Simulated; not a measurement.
System: GeH (chair monolayer).

The cell holds 4 atoms: 2 Ge and 2 H. Its edges and angles: a = 3.993 Å, b = 3.993 Å, c = 30.900 Å, α = 90.0°, β = 90.0°, γ = 120.0°. It derives from Ge1H1. Vacuum lies along c.

```xyz
4
Lattice="3.9930 0.0000 0.0000 -1.9965 3.4580 0.0000 0.0000 0.0000 30.9000" Properties=species:S:1:pos:R:3
Ge    0.0000    2.3054   15.8204
Ge    1.9965    1.1527   15.0796
H     0.0000    2.3054   17.3659
H     1.9965    1.1527   13.5341
```

The structure was relaxed with PBEsol-D3(BJ). The runs that relaxed it are not among those shown. PAW set soft_2, made with PBE.

Gaps computed with an electronic-structure code without a self-energy: PBEsol 1.26 eV and HSE06 2.19 eV.

Estimate the G0W0@PBEsol gap with 6×6×1 mesh, 629 empty bands, screening to 75 eV, default PAW files.

About 2.37 eV: on its mesh the run moves the gap from 1.26 eV by +1.12 eV. Among the scalar-relativistic levels given, HSE06 is nearest (−0.18 eV). Bands and cutoff are finite, so the gap is not at the basis limit. The miss can reach some tenths of an eV and take either sign; the mesh is an error of its own. The mesh in the plane is coarse for a sheet; gap and any exciton binding can still move on denser ones. The many-body steps are scalar-relativistic: spin-orbit coupling is not in them.

Measured cost of this study's runs, whether or not they are used above (GeH, 4 atoms, cutoff 420 eV), all on 4 threads of Arm Neoverse V2, shared host:

| run | level | k-mesh | empty bands | screening cutoff | frequencies | wall time |
| --- | --- | --- | --- | --- | --- | --- |
| SCF and bands | PBEsol | 6×6×1 | – | – | – | 2.7 s |
| G0W0 | PBEsol | 6×6×1 | 629 | 75 eV | contour deformation | 4.4 min |
| SCF and bands | HSE06 | 3×3×1 | – | – | – | 26 s |

[Paths, hosts, dates, memory and timing lines, banners, echoed tables and standing remarks are left out of the program output.]

[Logs are printed without paths, hosts, clocks, repeated set-up lines and the standing remarks that a program may print on its own settings, such as how far it seeks lower states.]

[Runs of the session that timed out or met a known fault of the program may be left out.]

[Cells called generated may have been cut or substituted from an entry of the Crystallography Open Database or the Materials Project.]

[Hosts, paths, dates, database ids (printed as entryN), source tags and the programs' standing remarks are cut or masked in the printed files.]
